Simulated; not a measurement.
# A self-consistent single point of TiO2 (I4_1/amd, 6 atoms in the cell) with the unnamed code

Computed with HSE06, PAW files made with PBE (plane waves; the unnamed code).

The input file:

Input for the unnamed code:
```yaml
# TiO2
crystal:
  lattice:
    - [-1.854390, 1.854390, 4.713764]
    - [1.854390, -1.854390, 4.713764]
    - [1.854390, 1.854390, -4.713764]
  atoms:
    - { symbol: Ti, position_ang: [0.000000, 0.000000, 0.000000] }
    - { symbol: Ti, position_ang: [0.000000, 1.854390, 2.356882] }
    - { symbol: O, position_ang: [0.000000, 1.854390, 4.309794] }
    - { symbol: O, position_ang: [0.000000, -0.000000, 1.952912] }
    - { symbol: O, position_ang: [-0.000000, 0.000000, 7.474616] }
    - { symbol: O, position_ang: [-0.000000, 1.854390, 0.403970] }
basis:
  ecutwfc: 30.9 Ry
kpoints:
  mp_grid: { grid: [5, 5, 5], shift: [0.5, 0.5, 0.5] }
hamiltonian:
  xc: hse06
  pseudopotentials: { paw: { folder: ./paw }, kind: paw }
scf:
  occupations: { method: fixed }
output:
  forces: true
  eigenvalues: true
  stress: true
```

Log, with long lists cut:

```
WARN output.stress: scf.convergence.dr2_threshold = 1e-7 eV (the SCF's general default) is looser than the 6e-10 eV advised for a printed stress (1e-10 eV for …
WARN output.stress: scf.exx.energy_threshold = 1e-6 eV is looser than the 6e-8 eV advised for a stress under a hybrid functional (1e-8 eV for each atom of the …
WARN dft: RAYON_NUM_THREADS=1 ignored (pool sized by the plan → 1); use --threads N
basis.fft_grid_basis auto: the FFT boxes are laid along the combinations [[1, 0, 1], [0, 1, 1], [0, 0, 1]] of the cell's own vectors, 3.709, 3.709 and 5.394 Å …
Pseudopotentials: kind: paw
Pseudopotential: Ti, paw, valence charge 12
Pseudopotential: O, paw, valence charge 6
davidson cushion auto → on  (no smearing: the cushion is to keep the highest requested band from converging to the state above it …
Crystal: 6 atoms, lattice volume = 64.838 Å³
Basis set: ecut = 420.4159175005146 eV, 1275 PW (Γ), FFT grids on a1+a3, a2+a3, a3, exchange–correlation on 50×50×80 points (8 copies of the dense FFT grid, shifted against one another)
Bands: 30, of which v1, the nominal top of the filled ones, is band 24 counted from 1 (23 counted from 0)
Symmetry: 16 space group operations
Space group: I41/amd (ITA 141), of the structure as read, at distance tolerance 4.0e-5 Å
k-points: 18 of 125
PAW frozen core: Ti, regenerated for the run's functional, and the local potential with it
PAW frozen core: O, regenerated for the run's functional, and the local potential with it
Initial density: superposition of atomic densities (chi_scale 0.1, normalization cell, long waves kept (reshape's long-wave potential 0.00 eV rms))
Initial wavefunctions: pseudopotential atomic-orbital guess
Eigensolver: davidson
Functional: x = pbe(κ = 0.804, μ = 0.2195149727645171), c = pbe(β = 0.06672455060314922), warm-up for x = pbe(κ = 0.804, μ = 0.2195149727645171) + 0.25 (exact − pbe) at short range (hse, ω = 0.20786987370883472 Å⁻¹), c = pbe(β = [...]
   [... inner SCF lines left out ...]
SCF 1 stopped early in 6 iterations: F = -7277.250097 eV  dr2 = 1.39e-4
Functional: x = pbe(κ = 0.804, μ = 0.2195149727645171) + 0.25 (exact − pbe) at short range (hse, ω = 0.20786987370883472 Å⁻¹), c = pbe(β = 0.06672455060314922); HSE06 as pw.x's `hse` composes it (authors' and Libxc's form: `xc: wpbeh`)
Exchange kernel: α = 0.2500, screened, ω = 0.2079 Å⁻¹, Wigner–Seitz truncation, v(0) = 1044.6000 eV·Å³, q-mesh 5×5×5, nearest image of the exchange supercell L = 18.54 Å, pair-density grid 24×24×32, without the augmentation charges, whose exchange [...]
SCF 2 stopped early in 6 iterations: F = -7275.923391 eV  dr2 = 9.59e-6
hybrid outer 1: dexx = +5.126e-2 eV, tail = 1.61e-4 eV
Exchange kernel: α = 0.2500, screened, ω = 0.2079 Å⁻¹, Wigner–Seitz truncation, v(0) = 1044.6000 eV·Å³, q-mesh 5×5×5, nearest image of the exchange supercell L = 18.54 Å, pair-density grid 24×24×32, without the augmentation charges, whose exchange [...]
SCF 3 converged in 7 iterations: F = -7275.922597 eV  dr2 = 1.41e-9
hybrid outer 2: dexx = +5.120e-6 eV, tail = 5.29e-8 eV, Δε = 5.38e-3 eV (about 1.05e-4 eV left of the loop's levels), ΔF = 2.01e-3 eV/Å (tail 5.36e-4)
hybrid SCF converged: 2 outer / 13 inner (+6 warm-up), last move |dexx| = 5.12e-6 eV, tail = 5.29e-8 eV
Stability not checked (fock_operator)
Free energy (F): -7275.922596 eV
Frozen-core exchange: fock
Harris-Foulkes:  -7275.922596 eV  (|F-HF|=1.26e-9)
Internal energy: -7275.922596 eV  (E = F + TS)
E sigma→0 (E₀):  -7275.922596 eV
Fermi energy:    6.820058 eV
--- Per-component energies (eV) ---
  E_band       = -542.280787
  E_kinetic    = 1243.993266
  E_local      = -3587.431395  (includes V_loc(G=0)·N_el)
  E_nonlocal   = 314.256283
  E_hartree    = 1382.676163
  E_xc         = -419.944038
  E_vxc        = -527.128220  (∫ρ·V_xc dr)
  E_exx        = -157.928919  (= α·E_x^exact, valence–valence)
  E_paw        = -2674.690017  (= ΣΔE_a)
  E_vpaw       = -435.468743  (= ΣTr[D̂ρ^β])
  E_aug_tail   = 0.002944  (compensation charges beyond the density's cutoff)
  E_ewald      = -3376.406368
  E_core_change = -0.450515  (= ΣΔE_core)
  E_smearing   = -0.000000  (= −TS)
  E_closure    = -0.000000  (closes the sum)
  Σ components = -7275.922596   (vs F -7275.922596, Δ=0.00e0)
--- Forces (eV/Å), atoms counted from 1 ---
  atom   1  Ti     0.00000000    -0.00000000    -0.00000000
  atom   2  Ti     0.00000000    -0.00000000     0.00000000
  atom   3  O     -0.00000000    -0.00000000     0.15932321
  atom   4  O      0.00000000    -0.00000000     0.15932321
  atom   5  O      0.00000000     0.00000000    -0.15932321
  atom   6  O      0.00000000     0.00000000    -0.15932321
  max |Σ_I F_I| component: 3.47e-18 eV/Å
--- Stress (GPa, compression-positive) ---
       11.168677      -0.000000       0.000000
       -0.000000      11.168677      -0.000000
        0.000000      -0.000000      10.766198
  P = ⅓ Tr σ = 11.0345 GPa (110.345 kbar)
  The stress holds the Pulay correction. Without it, at fixed plane waves, as pw.x and ABINIT print it: P = 10.7443 GPa
--- Band table (eV; the first three rows and the last of 18) ---
  k-point 0: bands = ["-53.4236", "-53.3624", "-28.3622", "-28.1608", "-28.1069", "-28.0305", "-27.9768", "-27.8493", "-12.2085", "-11.2564", "-11.1482", "-10.8327", "1.8966", "2.1326", "2.2940", "3.0251", "3.8094", "4.4924", "4.6890", "5.0422", [...]
  k-point 1: bands = ["-53.4019", "-53.3785", "-28.3519", "-28.2882", "-28.1450", "-28.1170", "-27.9389", "-27.8773", "-11.3446", "-10.9541", "-10.7363", "-10.6143", "1.5967", "1.7747", "2.0902", "2.6719", "2.8757", "3.0486", "3.5396", "3.7772", [...]
  k-point 2: bands = ["-53.4325", "-53.3569", "-28.3642", "-28.0777", "-28.0777", "-27.9803", "-27.9803", "-27.8598", "-12.6363", "-11.5232", "-11.3503", "-10.9852", "2.3487", "2.6242", "2.6242", "2.8848", "4.5381", "4.5381", "4.6946", "5.9608", [...]
  k-point 17: bands = ["-53.3949", "-53.3949", "-28.1169", "-28.1169", "-28.1072", "-28.1072", "-27.9502", "-27.9502", "-11.9848", "-11.9848", "-11.2887", "-11.2887", "2.6252", "2.6252", "2.7227", "2.7227", "4.5600", "4.5600", "5.3734", "5.3734", [...]
```

The run converged, with 19 iterations in all over 3 SCF loops.

The starting cell comes from a database of computed structures (which also holds hypothetical and non-ambient phases and stackings), without a prior relaxation at this level. Its lattice was rescaled by a random factor within 2.5 % of one. With a pressure of about 11 GPa the cell is away from its equilibrium volume at this level. The unnamed code's pressure includes its estimate of the finite-basis (Pulay) stress. The shifted mesh does not hold Γ, so a gap read on it misses any band edge there.

Cost on one core of a shared machine: roughly 40 s.
